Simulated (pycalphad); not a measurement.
Computed with pycalphad from the COST 507 light-alloy database (1999), at 1 atm. These are 1990s assessments: newer ones move some temperatures and phases. Kinetics are ignored, which matters at the lower temperatures.

Problem. How does the equilibrium phase assembly of Al-7.71Li-1.7Cu (at.%) change on cooling from 827 °C to 127 °C?

Solution. 
| T (°C) | phases above | phases below |
|---|---|---|
| 645.9 | liquid | fcc + liquid |
| 543.9 | fcc + liquid | ALCULI_T1 + fcc + liquid |
| 543.4 | ALCULI_T1 + fcc + liquid | ALCULI_T1 + fcc |
| 492.0 | ALCULI_T1 + fcc | ALCULI_T1 + ALCULI_T2 + fcc |
| 370.3 | ALCULI_T1 + ALCULI_T2 + fcc | ALCULI_T2 + fcc |
| 248.2 | ALCULI_T2 + fcc | ALCULI_T2 + ALLI + fcc |
Changes were sought between steps of 25 K, so a narrower field can be missed.

Database names, with the compositions (at.%) that they take in these runs: ALCULI_T1: Al 50 Li 25 Cu 25; ALCULI_T2: Al 57 Li 32 Cu 11; ALLI: Al 53 Li 47.
